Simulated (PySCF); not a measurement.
Gas-phase reaction: 4 NH3 + C4H10 (isobutane) ⇌ 4 CH2NH + 5 H2

Method: PySCF energies (xtb for GFN2) plus ideal-gas RRHO corrections (1 bar). † marks an energy on the PBE0/def2-TZVP geometry and frequencies; other levels use their own. All species are closed-shell singlets. B3LYP is the form with VWN-RPA correlation. CH2NH: computed as isolated molecules; such fragments, hydroxides, amides, oligomers or adducts are transient or little studied in the gas.

| level | ΔH°(298 K), kJ |
|---|---|
| B3LYP/def2-TZVP† | 604 |
| BLYP/def2-TZVP† | 524 |
| GFN2-xTB | 679 |
| PBE/def2-TZVP† | (withheld) |
| PBE0/def2-SVP† | (withheld) |
| LDA/def2-TZVP† | 809 |
| ωB97M-V/def2-TZVP† | (withheld) |

Question: Complete the blanks.

Answer: 
- PBE/def2-TZVP†, ΔH°(298 K), kJ: 640
- PBE0/def2-SVP†, ΔH°(298 K), kJ: 714
- ωB97M-V/def2-TZVP†, ΔH°(298 K), kJ: 667
